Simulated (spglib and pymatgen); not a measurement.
Film: SmCdAu, P-62m (No. 189), a = b = 7.7430 Å, c = 4.0737 Å, α = β = 90.00°, γ = 120.00°.

Substrate: Pt, Fm-3m (No. 225), a = b = c = 3.9432 Å, α = β = γ = 90.00°; face (110).

**Question.** How well do low-index faces of SmCdAu match Pt (110)? Give a small common cell within about 3 % in length and 1 % in angle.

**Answer.** This is not unique; one that fits is lattice matching after Zur and McGill, cells up to 250 Å², about 3 % in length and 1 % in angle, strain as put on the film; geometry alone, chemistry at the interface ignored.

```tsv
film face	film meshes	substrate meshes	area (Å²)	side 1 (Å)	side 2 (Å)	angle (°)	strain 1 (%)	strain 2 (%)
(001)	3	14	153.9	7.89	19.91	78.6	+1.9	-2.8
(100)	2	6	66.0	7.89	8.36	90.0	+1.9	+2.7
(110)	4	21	230.9	8.36	27.60	90.0	+2.7	+2.9
(101)	4	22	241.9	7.89	30.67	90.0	+1.9	-2.3
```

Pt: The structure is the DFT-relaxed one (GGA, GGA+U or r2SCAN) of Materials Project entry mp-126.

The structure is the DFT-relaxed one (GGA, GGA+U or r2SCAN) of Materials Project entry mp-1206315. (spglib and pymatgen; tolerance 0.01 Å.)
